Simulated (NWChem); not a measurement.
```json
[
 {"": "A", "SMILES": "[Cl][Cd][I]", "formula": "CdICl", "geometry optimised at": "PBE0/def2-SVP"},
 {"": "B", "SMILES": "O=C=[N][SnH3]", "formula": "CH3NOSn", "geometry optimised at": "PBE-D3(BJ)/def2-SVP"},
 {"": "C", "SMILES": "S[SiH](O)O", "formula": "SiH4SO2", "geometry optimised at": "PBE0/def2-SVP"},
 {"": "D", "SMILES": "[SiH3][Cd][I]", "formula": "CdSiH3I", "geometry optimised at": "PBE0/def2-SVP"}
]
```

**Question.** Rank by dipole moment, lowest first, as NWChem gives it at LC-BLYP (range parameter 0.33 per bohr)/def2-SVP; def2 core potentials past Kr. Flexible species stand in one conformer each, which need not be the lowest.

**Answer.** A (0.54 D), C (0.83 D), D (2.31 D), B (3.82 D)
